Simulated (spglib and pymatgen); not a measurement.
This cell was written in a non-standard basis with a shifted origin.

```
CELL_PARAMETERS angstrom
     -1.78517     4.63973    -4.75051
     -5.67892     0.31953    -7.71600
     -1.69791    -4.98992     5.50813
ATOMIC_POSITIONS crystal
  B  0.89250 0.32252 0.63079
  B  0.79980 0.82252 0.58259
  Ca 0.24923 0.81786 0.61305
  Ca 0.46171 0.31786 0.60965
  H  0.03702 0.99937 0.22208
  H  0.94788 0.49937 0.63760
  O  0.36774 0.59927 0.84144
  O  0.16981 0.33204 0.71820
  O  0.48441 0.83204 0.47614
  O  0.50131 0.03730 0.39663
  O  0.33187 0.53730 0.38719
  O  0.21756 0.09927 0.81844
```

What is the symmetry of this crystal? Give space group, standard cell and sites.

Monoclinic, point group 2, Pearson symbol mP12; the primitive cell holds 12 atoms. Sites, in one of the equivalent choices of origin:

Space group P2₁ (No. 4); a = 3.582 Å, b = 5.458 Å, c = 6.876 Å, α = γ = 90.00°, β = 92.31°

```tsv
atom	site	symmetry	x	y	z
Ca	2a	1	0.2517	0.2393	0.3579
B	2a	1	0.2259	0.2440	0.7722
H	2a	1	0.0422	0.4208	0.9977
O	2a	1	0.1290	0.2535	0.9717
O	2a	1	0.2615	0.0207	0.6864
O	2a	1	0.2547	0.4587	0.6700
```

Coordinates from mp-1226863 of the Materials Project (computed, not measured). Analysis: spglib and pymatgen, 0.01 Å.
